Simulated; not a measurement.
Density of states of the (001) slab of La (cut from a parent of space group no. 194; 4 atoms in the cell).

```yaml
crystal:
  lattice:
    - [3.78796, 0.00000, 0.00000]
    - [-1.89398, 3.28047, 0.00000]
    - [0.00000, 0.00000, 25.03100]
  atoms:
    - { symbol: La, position: [0.00000, 0.00000, 0.68040] }
    - { symbol: La, position: [0.00000, 0.00000, 0.43987] }
    - { symbol: La, position: [0.33333, 0.66667, 0.31960] }
    - { symbol: La, position: [0.66667, 0.33333, 0.56013] }
```

Method of the run: PBE, PAW files (plane waves).

SCF settings: kpoints.mp_grid.grid = 13 13 1; hamiltonian.xc = pbe; hamiltonian.pseudopotentials = {kind: paw} (the program's default PAW files); scf.occupations.method = gaussian; scf.occupations.width = 0.05 eV. Keys of the DOS step: output.dos.nscf_kmesh.grid = 20 20 1; output.dos.method = {smearing: {sigma: 0.02}} eV.

The starting cell comes from a database of computed structures (which also holds hypothetical and non-ambient phases and stackings), without a prior relaxation at this level. The slab is cut from that crystal, and its faces are unrelaxed. Its lattice was rescaled in the plane by a random factor within 2.5 % of one. The two faces of this cut differ, and no dipole correction was used.

Total DOS (both spins), as means of the tabulated values in each energy bin; the zero is the program's Fermi level or highest filled level, and the curve is cut to this window:

(E (eV), states/eV/cell): (-7.75, 0.00); (-7.25, 0.00); (-6.75, 0.00); (-6.25, 0.00); (-5.75, 0.00); (-5.25, 0.00); (-4.75, 0.00); (-4.25, 0.00); (-3.75, 0.00); (-3.25, 0.00); (-2.75, 0.31); (-2.25, 0.58); (-1.75, 2.27); (-1.25, 6.84); (-0.75, 7.14); (-0.25, 6.77); (0.25, 9.72); (0.75, 8.10)

Around zero the curve holds about 7.5 states/eV/cell.

Keys are those of the program.
